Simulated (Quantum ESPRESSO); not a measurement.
Electric field gradients in CaPbF₆ (changed cell)

```xyz
8
Lattice="0.0000 4.3170 4.3170 4.3170 0.0000 4.3170 4.3170 4.3170 0.0000" Properties=species:S:1:pos:R:3 pbc="T T T"
Ca     4.3170     4.3170     4.3170
Pb     0.0000     0.0000     0.0000
F      4.3170     4.3170     6.5229
F      4.3170     4.3170     2.1111
F      6.5229     4.3170     4.3170
F      2.1111     4.3170     4.3170
F      4.3170     6.5229     4.3170
F      4.3170     2.1111     4.3170
```
The cell was made here from a computed Materials Project entry: F3 and its equivalents moved by 0.04 Å along (0.00, 0.00, -1.00), space group kept. The parent is CaPbF6 in Fm-3m; whether this form has been observed was not checked. Stability against distortions was not tested.

Computed: field gradients by a PBE PAW density (pw.x of a modified build of Quantum ESPRESSO, JTH datasets) with the all-electron reconstruction of Petrilli and co-workers, 22.5 Ha, k-mesh 5×5×5 through Γ.

| site | site symmetry | Vzz (a.u.) | η_Q | ∣C_Q∣ (MHz) |
|---|---|---|---|---|
| Ca (atom 1) | m-3m | 0 | – | 0 (⁴³Ca) |
| Pb (atom 2) | m-3m | 0 | – | – |
| F (atoms 3, 4, 5, 6, 7, 8) | 4mm | 1.611 | 0.00 | – |

Quadrupole moments taken as inputs (sizes, barn, from the tables of PySCF and pymatgen): ⁴³Ca 0.0408.

Principal values are ordered |Vxx| ≤ |Vyy| ≤ |Vzz|, η = (Vxx − Vyy)/Vzz, and C_Q = eQVzz/h is given by its size. Cores are frozen. Against all-electron runs on small test molecules, this scheme's |Vzz| missed by −6 to +4 % (−29 % in KF) on F.
